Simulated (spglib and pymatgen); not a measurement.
Space group P6₃/mmc (No. 194); a = 4.1634 Å, b = 4.1634 Å, c = 6.8829 Å, α = 90.00°, β = 90.00°, γ = 120.00°

| atom | site | symmetry | x | y | z |
|---|---|---|---|---|---|
| Sc | 2a | -3m. | 0.0000 | 0.0000 | 0.0000 |
| Te | 2c | -6m2 | 0.3333 | 0.6667 | 0.2500 |

Problem. List all atoms of the conventional cell.

Solution. 4 atoms, in fractional coordinates:

```tsv
atom	x	y	z
Sc	0.0000	0.0000	0.0000
Sc	0.0000	0.0000	0.5000
Te	0.3333	0.6667	0.2500
Te	0.6667	0.3333	0.7500
```

Structure: Materials Project mp-10026, relaxed with DFT. Worked out with spglib and pymatgen to 0.01 Å.
